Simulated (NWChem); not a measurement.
```
           SMILES    formula       geometry optimised at
-  --------------  ---------  --------------------------
A   C(C[SiH2]O)#N   C2H5NOSi  B3LYP/6-31G* (spherical d)
B  F[SiH2]/C=C\Cl  C2H4ClFSi               PBE0/def2-SVP
C  ClC([SiH2]F)=C  C2H4ClFSi               PBE0/def2-SVP
D   C=C[SiH](F)Cl  C2H4ClFSi               PBE0/def2-SVP
```

Rank by dipole moment, lowest first, as NWChem gives it at r2SCAN/def2-TZVP. Flexible species stand in one conformer each, which need not be the lowest.

C (0.47 D), B (1.64 D), D (2.42 D), A (4.69 D)
